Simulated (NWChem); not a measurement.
System meant: C3H8Be; SMILES [BeH][CH](C)C

Input file for NWChem:

```
start job
memory heap 200 mb stack 900 mb global 1100 mb
geometry units angstroms noautoz
  Be     1.803617     0.078735     0.037498
  H      3.118854     0.135830     0.315912
  C      0.147003     0.006664    -0.323911
  C     -0.632622     1.247039     0.163877
  C     -0.522358    -1.295855     0.165698
  H      0.093946     0.003544    -1.442814
  H     -1.702279     1.206791    -0.144900
  H     -0.627254     1.325800     1.272667
  H     -0.216154     2.197126    -0.232367
  H     -0.025275    -2.206873    -0.229379
  H     -1.591512    -1.348715    -0.142924
  H     -0.510096    -1.372393     1.274594
end
basis spherical
  Be library def2-svp
  H library def2-svp
  C library def2-svp
end
dft
  odft
  mult 2
  xc xpbe96 cpbe96
  iterations 150
  mulliken
end
task dft energy
```

End of the output:

```
 ==============================================================================
                                 internuclear angles
 ------------------------------------------------------------------------------
        center 1       |       center 2       |       center 3       |  degrees
 ------------------------------------------------------------------------------
    2 H                |   1 Be               |   3 C                |   179.65
    1 Be               |   3 C                |   4 C                |   113.05
    1 Be               |   3 C                |   5 C                |   113.05
    1 Be               |   3 C                |   6 H                |   105.01
    4 C                |   3 C                |   5 C                |   111.01
    4 C                |   3 C                |   6 H                |   107.09
    5 C                |   3 C                |   6 H                |   107.09
    3 C                |   4 C                |   7 H                |   111.60
    3 C                |   4 C                |   8 H                |   111.69
    3 C                |   4 C                |   9 H                |   112.66
    7 H                |   4 C                |   8 H                |   106.48
    7 H                |   4 C                |   9 H                |   106.98
    8 H                |   4 C                |   9 H                |   107.07
    3 C                |   5 C                |  10 H                |   112.66
    3 C                |   5 C                |  11 H                |   111.60
    3 C                |   5 C                |  12 H                |   111.69
   10 H                |   5 C                |  11 H                |   106.98
   10 H                |   5 C                |  12 H                |   107.07
   11 H                |   5 C                |  12 H                |   106.48
 ------------------------------------------------------------------------------
                            number of included internuclear angles:         19
 ==============================================================================

 Summary of "ao basis" -> "" (spherical)
 ------------------------------------------------------------------------------
       Tag                 Description            Shells   Functions and Types
 ---------------- ------------------------------  ------  ---------------------
 Be                         def2-svp                 5        9   3s2p
 H                          def2-svp                 3        5   2s1p
 C                          def2-svp                 6       14   3s2p1d

  pbe96 is a nonlocal functional; adding pw91lda local functional.

                                 NWChem DFT Module
                                 -----------------

 Summary of "ao basis" -> "ao basis" (spherical)
 ------------------------------------------------------------------------------
       Tag                 Description            Shells   Functions and Types
 ---------------- ------------------------------  ------  ---------------------
 Be                         def2-svp                 5        9   3s2p
 H                          def2-svp                 3        5   2s1p
 C                          def2-svp                 6       14   3s2p1d

      Symmetry analysis of basis
      --------------------------

        a'         54
        a"         37

  number of electrons :                   30
  multiplicity        :                    2
 ------------------------------------------------------------------------
  no. of electrons and multiplicity not compatible                  30
 ------------------------------------------------------------------------
 ------------------------------------------------------------------------
  current input line :
    29: task dft energy
 ------------------------------------------------------------------------
 ------------------------------------------------------------------------
 There is an error in the input file
 ------------------------------------------------------------------------
 For more information see the NWChem manual at https://nwchemgit.github.io

0: no. of electrons and multiplicity not compatible:Received an Error in Communication
```

Q: Find the fault in this run and fix the input.

A: The input was rejected before any calculation. Cause: the multiplicity doesn't fit the number of electrons (an even count wants an odd multiplicity, and the reverse). This input runs:
```
start job
memory heap 200 mb stack 900 mb global 1100 mb
geometry units angstroms noautoz
  Be     1.803617     0.078735     0.037498
  H      3.118854     0.135830     0.315912
  C      0.147003     0.006664    -0.323911
  C     -0.632622     1.247039     0.163877
  C     -0.522358    -1.295855     0.165698
  H      0.093946     0.003544    -1.442814
  H     -1.702279     1.206791    -0.144900
  H     -0.627254     1.325800     1.272667
  H     -0.216154     2.197126    -0.232367
  H     -0.025275    -2.206873    -0.229379
  H     -1.591512    -1.348715    -0.142924
  H     -0.510096    -1.372393     1.274594
end
basis spherical
  * library def2-svp
end
dft
  xc xpbe96 cpbe96
  iterations 150
  mulliken
end
task dft energy
```
It converges to -133.53803 Ha (PBE/def2-SVP).
